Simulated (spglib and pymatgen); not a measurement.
Ta₄AgS₈ structure problem

Given:

```cif
data_Ag2S16Ta8
_chemical_formula_sum 'Ta8 Ag2 S16'
_space_group_name_H-M_alt 'P 1'
_space_group_IT_number 1
_cell_length_a 5.80279
_cell_length_b 6.71289
_cell_length_c 13.58555
_cell_angle_alpha 82.962
_cell_angle_beta 85.734
_cell_angle_gamma 89.997
loop_
_space_group_symop_operation_xyz
  'x, y, z'
loop_
_atom_site_label
_atom_site_type_symbol
_atom_site_fract_x
_atom_site_fract_y
_atom_site_fract_z
_atom_site_occupancy
Ta1 Ta 0.79920 0.93040 0.76810 1
Ta2 Ta 0.20080 0.06960 0.23190 1
Ta3 Ta 0.79920 0.43610 0.76810 1
Ta4 Ta 0.20080 0.56390 0.23190 1
Ta5 Ta 0.27970 0.68360 0.76650 1
Ta6 Ta 0.72030 0.31640 0.23350 1
Ta7 Ta 0.27740 0.18320 0.76840 1
Ta8 Ta 0.72260 0.81680 0.23160 1
Ag1 Ag 0.34610 0.74420 0.52200 1
Ag2 Ag 0.65390 0.25580 0.47800 1
S1 S 0.85870 0.03190 0.35080 1
S2 S 0.14130 0.96810 0.64920 1
S3 S 0.89490 0.09660 0.11680 1
S4 S 0.10510 0.90340 0.88320 1
S5 S 0.85880 0.54260 0.35080 1
S6 S 0.14120 0.45740 0.64920 1
S7 S 0.89500 0.59390 0.11680 1
S8 S 0.10500 0.40610 0.88320 1
S9 S 0.36120 0.78880 0.34430 1
S10 S 0.63880 0.21120 0.65570 1
S11 S 0.39860 0.84410 0.12170 1
S12 S 0.60140 0.15590 0.87830 1
S13 S 0.35350 0.28820 0.34720 1
S14 S 0.64650 0.71180 0.65280 1
S15 S 0.40240 0.34440 0.12030 1
S16 S 0.59760 0.65560 0.87970 1
```

Q: What is the symmetry of this crystal? Give space group, standard cell and sites.

A: Triclinic, point group -1, Pearson symbol aP26; the primitive cell holds 26 atoms. Sites, in one of the equivalent choices of origin:

Space group P-1 (No. 2); a = 5.803 Å, b = 6.713 Å, c = 13.586 Å, α = 82.96°, β = 85.73°, γ = 90.00°

| atom | site | symmetry | x | y | z |
|---|---|---|---|---|---|
| Ta | 2i | 1 | 0.2008 | 0.0696 | 0.2319 |
| Ta | 2i | 1 | 0.2008 | 0.5639 | 0.2319 |
| Ta | 2i | 1 | 0.7203 | 0.3164 | 0.2335 |
| Ta | 2i | 1 | 0.2774 | 0.1832 | 0.7684 |
| Ag | 2i | 1 | 0.6539 | 0.2558 | 0.4780 |
| S | 2i | 1 | 0.8587 | 0.0319 | 0.3508 |
| S | 2i | 1 | 0.8949 | 0.0966 | 0.1168 |
| S | 2i | 1 | 0.1412 | 0.4574 | 0.6492 |
| S | 2i | 1 | 0.1050 | 0.4061 | 0.8832 |
| S | 2i | 1 | 0.3612 | 0.7888 | 0.3443 |
| S | 2i | 1 | 0.3986 | 0.8441 | 0.1217 |
| S | 2i | 1 | 0.3535 | 0.2882 | 0.3472 |
| S | 2i | 1 | 0.4024 | 0.3444 | 0.1203 |

Coordinates from mp-677597 of the Materials Project (computed, not measured). By spglib and pymatgen, symprec 0.01 Å.
